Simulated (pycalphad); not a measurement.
Source of the numbers: pycalphad with the COST 507 light-alloy database (1999); pressure 1 atm. The data set is of 1999 and partly superseded. Amounts are mole fractions of atoms. Kinetics are ignored, which matters at the lower temperatures.

Question: Give the equilibrium state of Al-98.72W (wt.%) at 2600 K.

Answer: 
```
T = 2600.00 K, P = 101325 Pa, N = 1 mol of atoms
G = -175797 J/mol, H = 68388 J/mol, S = 93.92 J/(mol K)  (SER reference)
chemical potentials (J/mol): Al -193371, W -174248
phase             fraction      x(Al)       x(W)
BCC_A2              0.9611     0.0574     0.9426
LIQUID              0.0389     0.6643     0.3357
```

Question: Give the equilibrium state of Al-98.72W (wt.%) at 950 K.

Answer: 
```
T = 950.00 K, P = 101325 Pa, N = 1 mol of atoms
G = -43426 J/mol, H = 16369 J/mol, S = 62.94 J/(mol K)  (SER reference)
chemical potentials (J/mol): Al -50792, W -42777
phase             fraction      x(Al)       x(W)
BCC_A2              0.9875     0.0719     0.9281
AL4W                0.0125     0.8000     0.2000
```

Database names, with the compositions (at.%) that they take in these runs: AL4W: Al 80 W 20. BCC_A2 is bcc.
